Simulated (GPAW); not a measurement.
**Ti K-edge XANES of rock-salt (TiN)₁₋ₓ(TiC)ₓ at x = 0.125**

What does the Ti K edge look like in rock-salt (TiN)₁₋ₓ(TiC)ₓ at x = 0.125?

Main program and level: GPAW 26.7.0; X-ray absorption from dipole matrix elements to empty bands, plane-wave PAW PBE.

### Step 1. The starting structure

The cell holds 16 atoms: 8 Ti, 7 N and 1 C. Cell: a = 6.012 Å, b = 6.012 Å, c = 6.012 Å, α = 60.0°, β = 60.0°, γ = 60.0°. 16-atom rock-salt cell, 1 of 8 N sites taken by C at random, lattice constants typed for the ends and interpolated (Vegard).

### Step 2. Relaxation

Bond lengths around the absorber set the edge shape, so the atoms are relaxed before any spectrum.

Input file relax.py:

```python
import numpy as np
from ase import Atoms
from ase.parallel import parprint, paropen
from gpaw import GPAW, PW, FermiDirac, Mixer, MixerDif, setup_paths
from ase.optimize import BFGS

atoms = Atoms('TiNTiNTiNTiCTiNTiNTiNTiN',
    cell=[[0, 4.251, 4.251],
     [4.251, 0, 4.251],
     [4.251, 4.251, 0]],
    scaled_positions=[[0.003054, 0.998098, 0.000695],
     [0.750559, 0.248454, 0.248569],
     [0.001474, 0.001336, 0.499612],
     [0.750598, 0.248245, 0.748844],
     [0.999541, 0.497936, 0.999983],
     [0.751923, 0.752365, 0.251239],
     [0.001585, 0.500618, 0.499972],
     [0.751542, 0.751002, 0.751654],
     [0.498748, 0.002281, 0.998029],
     [0.249206, 0.249501, 0.250785],
     [0.49851, 0.997266, 0.501137],
     [0.249953, 0.248908, 0.749754],
     [0.501436, 0.500136, 0.001706],
     [0.252715, 0.748867, 0.250079],
     [0.498936, 0.498504, 0.499932],
     [0.249598, 0.751504, 0.749169]],
    pbc=True)
atoms.calc = GPAW(legacy_gpaw=True, mode=PW(500, force_complex_dtype=True), xc='PBE', setups={},
    kpts={'size': (5, 5, 5), 'gamma': True}, occupations=FermiDirac(0.08),
    charge=0, mixer=Mixer(0.1, 5, 50), maxiter=150,
    convergence={'density': 0.0001, 'eigenstates': 1e-6}, txt='relax.txt')
steps = []
opt = BFGS(atoms, logfile='-')
opt.attach(lambda: steps.append([atoms.get_potential_energy(), float(np.linalg.norm(atoms.get_forces(), axis=1).max())]))
done = opt.run(fmax=0.05, steps=30)
out = dict(done=bool(done), steps=steps, frac=atoms.get_scaled_positions().tolist())
import json
with paropen('out.json', 'w') as f:
    json.dump(out, f)
```

Launch:

```console
> OMP_NUM_THREADS=1 mpirun -n 4 gpaw python relax.py
```

Numbers of over 12 decimals in the logs are rounded to 6 here.

The log of the run:

```text
Input parameters:
  convergence: {density: 0.0001,
                eigenstates: 1e-06}
  kpts: {gamma: True,
         size: (5, 5, 5)}
  maxiter: 150
  mixer: {backend: pulay,
          beta: 0.1,
          method: separate,
          nmaxold: 5,
          weight: 50}
  mode: {ecut: 500.0,
         force_complex_dtype: True,
         name: pw}
  occupations: {fixmagmom: False,
                name: fermi-dirac,
[...]
Forces in eV/Ang:
[...]
14 Ti    0.00964    0.01376    0.01150
 15 N     0.00546    0.00397    0.00159
Step     Time          Energy          fmax
BFGS:    0 03:53:52     -143.133726        0.547715
BFGS:    1 03:54:59     -143.155999        0.400279
BFGS:    2 03:56:27     -143.181319        0.084932
BFGS:    3 03:57:05     -143.181776        0.069420
BFGS:    4 03:58:12     -143.176031        0.270408
BFGS:    5 03:59:19     -143.182376        0.035825
[key lines of the parts left out:]
Converged after 9 iterations.
Dipole moment: (1.360026, 0.948294, 1.121713) |e|*Ang
Free energy:   -143.182376
Fermi level: 12.12660
```

Wall time 8.5 min (4 MPI ranks of Arm Neoverse V2, shared host); peak memory 0.46 GiB.

In 5 steps the energy fell by 49 meV (energies extrapolated to zero smearing) and the largest force to 0.036 eV/Å. Atom 3 (Ti; the text counts from 1, the script from 0) is among those that moved most, by 0.03 Å.

### Step 3. The field without a hole

A plain self-consistent run shows whether there is a gap, which decides the set-up of the core-hole run.

Input file scf.py:

```python
import numpy as np
from ase import Atoms
from ase.parallel import parprint, paropen
from gpaw import GPAW, PW, FermiDirac, Mixer, MixerDif, setup_paths
from gpaw.test import gen
setup_paths.insert(0, '.')
gen('Ti', name='nch1s', xcname='PBE', corehole=(1, 0, 0), write_xml=True)
from gpaw.mpi import world
world.barrier()

atoms = Atoms('TiNTiNTiNTiCTiNTiNTiNTiN',
    cell=[[0, 4.251, 4.251],
     [4.251, 0, 4.251],
     [4.251, 4.251, 0]],
    scaled_positions=[[0.0010433, 0.9993943, 0.0001892],
     [0.7506072, 0.2495399, 0.2499539],
     [0.9984797, 0.9981187, 0.5018889],
     [0.7507127, 0.2496954, 0.7499343],
     [0.9984326, 0.5019173, 0.9982498],
     [0.7506075, 0.7497843, 0.250189],
     [0.9987167, 0.5016285, 0.5022038],
     [0.7505516, 0.7498302, 0.7502476],
     [0.50244, 0.9981834, 0.9978258],
     [0.2504576, 0.2497779, 0.2501789],
     [0.5024211, 0.9972438, 0.502039],
     [0.2505384, 0.2496836, 0.7501155],
     [0.5027765, 0.5013924, 0.9982489],
     [0.2507708, 0.7497048, 0.2500207],
     [0.5003212, 0.4996374, 0.4998902],
     [0.2506021, 0.7496207, 0.7499847]],
    pbc=True)
atoms.calc = calc = GPAW(legacy_gpaw=True, mode=PW(500, force_complex_dtype=True), xc='PBE', setups={2: 'nch1s'},
    kpts={'size': (4, 4, 4), 'gamma': True}, occupations=FermiDirac(0.05),
    charge=0, mixer=Mixer(0.1, 5, 50), maxiter=150,
    convergence={'density': 0.0001, 'eigenstates': 1e-6}, txt='scf.txt')
energy = atoms.get_potential_energy() + calc.get_reference_energy()
ef = calc.get_fermi_level()
out = dict(energy=energy, fermi=ef, forces=atoms.get_forces().tolist())
parprint(f'all-electron energy {energy:.4f} eV, Fermi level {ef:.4f} eV')
ev = np.array([[calc.get_eigenvalues(k, s) for k in range(len(calc.get_ibz_k_points()))] for s in range(calc.get_number_of_spins())])
out['homo'], out['lumo'], out['counts'] = ev[ev < ef].max(), ev[ev > ef].min(), sorted(set((ev < ef).sum((0, 2)).tolist()))
out['filled'] = (ev[:, 0] < ef).sum(1).tolist()
import json
with paropen('out.json', 'w') as f:
    json.dump(out, f)
```

Launch:

```console
> OMP_NUM_THREADS=1 mpirun -n 4 gpaw python scf.py
```

The log of the run:

```text
Input parameters:
  convergence: {density: 0.0001,
                eigenstates: 1e-06}
  kpts: {gamma: True,
         size: (4, 4, 4)}
  maxiter: 150
  mixer: {backend: pulay,
          beta: 0.1,
          method: separate,
          nmaxold: 5,
          weight: 50}
  mode: {ecut: 500.0,
         force_complex_dtype: True,
         name: pw}
  occupations: {fixmagmom: False,
                name: fermi-dirac,
                width: 0.05}
  setups: {2: nch1s}
  xc: PBE

Initialize ...

[... PAW data sets ...]

Reference energy: -197191.793366  # eV

Spin-paired calculation

[... convergence settings ...]
Symmetries present (total): 1
  [... symmetry matrices ...]

64 k-points: 4 x 4 x 4 Monkhorst-Pack grid + [1/8,1/8,1/8]
36 k-points in the irreducible part of the Brillouin zone
       k-points in crystal coordinates                weights
   0:     0.00000000    0.00000000    0.00000000          1/64
   1:     0.00000000    0.00000000    0.25000000          2/64
   2:     0.00000000    0.00000000    0.50000000          1/64
   3:     0.00000000    0.25000000   -0.25000000          2/64
   4:     0.00000000    0.25000000    0.00000000          2/64
   5:     0.00000000    0.25000000    0.25000000          2/64
   6:     0.00000000    0.25000000    0.50000000          2/64
   7:     0.00000000    0.50000000    0.00000000          1/64
   8:     0.00000000    0.50000000    0.25000000          2/64
   9:     0.00000000    0.50000000    0.50000000          1/64
          ...
  35:     0.50000000    0.50000000    0.50000000          1/64

Wave functions: Plane wave expansion
  Cutoff energy: 500.000 eV
  Number of coefficients (min, max): 3839, 3928
  Pulay-stress correction: 0.000000 eV/Ang^3 (de/decut=0.000000)
  Using FFTW library
  Wavefunction extrapolation:
    Improved wavefunction reuse through dual PAW basis

Occupation numbers: Fermi-Dirac:
  width: 0.0500  # eV

Eigensolver
   Davidson(niter=2)

Densities:
  Coarse grid: 32*32*32 grid
  Fine grid: 64*64*64 grid
  Total Charge: 0.000000

Density mixing:
  Method: separate
  Backend: pulay
  Linear mixing parameter: 0.1
  old densities: 5
  Width of damping distribution: 1.1
  Damping of long wavelength oscillations: 50

[... Hamiltonian set-up ...]
Number of atoms: 16
Number of atomic orbitals: 136
Number of bands in calculation: 85
Number of valence electrons: 135
Bands to converge: occupied

... initialized

Initializing position-dependent things.

Density initialized from atomic densities
Creating initial wave functions:
  85 bands from LCAO basis set

                     Ti
                       Ti

                Ti   C     Ti
               N    Ti
                N    Ti

          N    Ti   N
              N
               N
            Ti
        N

Atomic positions and initial magnetic moments

Positions:
   0 Ti     4.249229    0.005239    4.252860    ( 0.0000,  0.0000,  0.0000)
   1 N      2.123348    4.253385    4.251625    ( 0.0000,  0.0000,  0.0000)
   2 Ti     6.376532    6.378067    8.487540    ( 0.0000,  0.0000,  0.0000)
   3 N      4.249426    6.379250    4.252735    ( 0.0000,  0.0000,  0.0000)
   4 Ti     6.377210    8.487897    6.377987    ( 0.0000,  0.0000,  0.0000)
   5 N      4.250886    4.254386    6.378166    ( 0.0000,  0.0000,  0.0000)
   6 Ti     4.267291    6.380413    6.377967    ( 0.0000,  0.0000,  0.0000)
[...]
13 N      4.249833    2.128865    4.253022    ( 0.0000,  0.0000,  0.0000)
  14 Ti     4.248992    4.251899    4.250824    ( 0.0000,  0.0000,  0.0000)
  15 N      6.374823    4.253494    4.251947    ( 0.0000,  0.0000,  0.0000)

Unit cell:
           periodic     x           y           z      points  spacing
  1. axis:    yes    0.000000    4.251000    4.251000    32     0.1534
  2. axis:    yes    4.251000    0.000000    4.251000    32     0.1534
  3. axis:    yes    4.251000    4.251000    0.000000    32     0.1534

  Lengths:   6.011822   6.011822   6.011822
  Angles:   60.000000  60.000000  60.000000

Effective grid spacing dv^(1/3) = 0.1674

iter:   1  -159.734609
iter:   2  -149.199473   -0.38  -0.96
iter:   3  -142.246730   +0.45  -1.08
iter:   4  -142.841256   -0.42  -1.60
iter:   5  -144.205642   -0.86  -1.59
iter:   6  -142.964505   -0.90  -1.43
iter:   7  -143.035239   -1.42  -2.54
iter:   8  -143.040240   -2.04  -2.62
iter:   9  -143.139761   -1.63  -2.64
iter:  10  -143.150239   -2.21  -2.26
iter:  11  -143.029709   -2.20  -2.20
iter:  12  -143.062409   -1.56  -2.53
iter:  13  -143.037885c  -2.79  -2.35
iter:  14  -143.030095c  -2.68  -2.67
iter:  15  -143.029288c  -3.93  -3.20
iter:  16  -143.029018c  -4.86  -3.34
iter:  17  -143.029031c  -5.14  -3.56
iter:  18  -143.029050c  -5.77  -3.75
iter:  19  -143.029188c  -4.87  -3.85
iter:  20  -143.029037c  -5.43  -3.86
iter:  21  -143.029041c  -6.27c -4.52c

Converged after 21 iterations.

Dipole moment: (1.363651, 0.952102, 1.125468) |e|*Ang

Energy contributions relative to reference atoms: (reference = -197191.793366)

Kinetic:       +124.600708
Potential:     -129.891014
External:        +0.000000
XC:            -137.279099
Entropy (-ST):   -0.047754
Local:           -0.435759
SIC:             +0.000000
--------------------------
Free energy:   -143.052918
Extrapolated:  -143.029041

Showing only first 2 kpts
 Kpt  Band  Eigenvalues  Occupancy
  0    65     10.69141    2.00000
  0    66     10.69157    2.00000
  0    67     11.64570    1.99996
  0    68     11.64578    1.99996

  1    65     10.49312    2.00000
  1    66     10.69827    2.00000
  1    67     12.01003    1.94439
  1    68     12.01020    1.94421

Fermi level: 12.18775

No gap
No difference between direct/indirect transitions

Forces in eV/Ang:
  0 Ti    0.00813   -0.02133   -0.00276
  1 N     0.01243    0.00593    0.00289
  2 Ti   -0.00926    0.00558    0.05455
  3 N     0.01107    0.00143   -0.00184
  4 Ti   -0.00499    0.07375    0.00767
  5 N    -0.01479   -0.00997   -0.00969
  6 Ti   -0.06975   -0.00419   -0.00732
[...]
13 N     0.00348   -0.00687   -0.00758
 14 Ti    0.01020    0.01534    0.01561
 15 N     0.00437    0.00687   -0.00281
Scalar-relativistic atomic PBE calculation for Ti (Titanium, Z=22)
Core hole in 1s state (1s occupation: 2.0)
600 radial gridpoints.
|------------------------------------------------|
|------------------------------------------------|
[... the atom generator's iteration count ...]

Energy contributions:
-------------------------
Kinetic:     +860.511654
XC:           -41.917692
Potential:  -1672.060769
-------------------------
Total:       -853.466807

state      eigenvalue         ekin         rmax
-----------------------------------------------
1s^2.0 :  -178.884102   236.117456        0.046
2s^2.0 :   -19.728922    40.906723        0.269
2p^6.0 :   -16.326572    39.665249        0.220
3s^2.0 :    -2.301366     8.380954        0.869
3p^6.0 :    -1.428160     7.112963        0.902
3d^2.0 :    -0.156485     3.683416        0.981
4s^2.0 :    -0.164137     0.832643        2.921
4p^0.0 :    -0.053893     0.437167        3.813
-----------------------------------------------
(units: Bohr and Hartree)

Generating PAW setup
Kinetic energy of the core from tauc = 796.397006
Cutoffs:
rc(s)=2.400
rc(p)=2.000
rc(d)=2.000
rc(vbar)=1.800
rc(comp)=2.300
rc(nct)=2.400

Kinetic energy of the core states: 792.039849
Charge: 0.0
Core electrons: 10.0
Valence electrons: 12.0
Pseudo-core charge: 0.000001
Shape function alpha=1.890
Pseudo-electron charge 6.356241
state    eigenvalue         norm
--------------------------------
3s(2) :    -2.301366     0.296262
4s(2) :    -0.164137     0.992018
3p(6) :    -1.428160     0.433832
4p(0) :    -0.053893     0.982293
3d(2) :    -0.156485     0.588344
*d    :     0.843515
--------------------------------

Diagonalizing with gridspacing h=0.050

state   all-electron     PAW
-------------------------------
3s:      -2.301366    -2.301666
3p:      -1.428160    -1.428851
3d:      -0.156485    -0.156983
*f:                    0.063889
-------------------------------
all-electron energy -197334.8224 eV, Fermi level 12.1878 eV
```

Wall time 1.8 min (4 MPI ranks); peak memory 0.4 GiB.

The mesh shows no gap, so the system is treated as a metal and the core electron is put at the Fermi level (neutral cell).

### Step 4. Cell without a hole, the energy reference

The photon energy needs a difference of total energies, so the cell and mesh of the coming hole run are first run without a hole.

Edit scf.py of step 3 so:

```diff
@@ -32,3 +32,3 @@
 atoms.calc = calc = GPAW(legacy_gpaw=True, mode=PW(500, force_complex_dtype=True), xc='PBE', setups={2: 'nch1s'},
-    kpts={'size': (4, 4, 4), 'gamma': True}, occupations=FermiDirac(0.05),
+    kpts={'size': (5, 5, 5), 'gamma': True}, occupations=FermiDirac(0.1),
     charge=0, mixer=Mixer(0.1, 5, 50), maxiter=150,
```

The log of the run:

```text
Input parameters:
  convergence: {density: 0.0001,
                eigenstates: 1e-06}
  kpts: {gamma: True,
         size: (5, 5, 5)}
  maxiter: 150
  mixer: {backend: pulay,
          beta: 0.1,
          method: separate,
          nmaxold: 5,
          weight: 50}
  mode: {ecut: 500.0,
         force_complex_dtype: True,
         name: pw}
  occupations: {fixmagmom: False,
                name: fermi-dirac,
[...]
4s(2) :    -0.164137     0.992018
3p(6) :    -1.428160     0.433832
4p(0) :    -0.053893     0.982293
3d(2) :    -0.156485     0.588344
*d    :     0.843515
--------------------------------

Diagonalizing with gridspacing h=0.050

state   all-electron     PAW
-------------------------------
3s:      -2.301366    -2.301666
3p:      -1.428160    -1.428851
3d:      -0.156485    -0.156983
*f:                    0.063889
-------------------------------
all-electron energy -197334.9208 eV, Fermi level 12.1291 eV
[key lines of the parts left out:]
Converged after 28 iterations.
Dipole moment: (1.360039, 0.948349, 1.121763) |e|*Ang
Free energy:   -143.211178
Fermi level: 12.12911
```

The job ended after 3.9 min (4 MPI ranks; peak memory 0.45 GiB; 15 min of CPU time).

Reference energy: -197334.921 eV with the cores included.

[end of part 1 of 3]

[Banner, clock and machine lines of the logs are left out without a mark of their own.]

[Logs are printed without paths, hosts, clocks, repeated set-up lines and the standing remarks that a program may print on its own settings, such as how far it seeks lower states.]

[Hosts, paths, dates, database ids (printed as entryN), source tags and the programs' standing remarks are cut or masked in the printed files.]

[Lists of maxima count a maximum above −3 eV only where it reaches 4 % of the highest in the window and stands out from its surroundings by 2 % of it (1.5 % where it reaches 55 %); shoulders and weaker maxima are passed over, and of the rest the first, up to two pre-edge ones and the few strongest are named.]
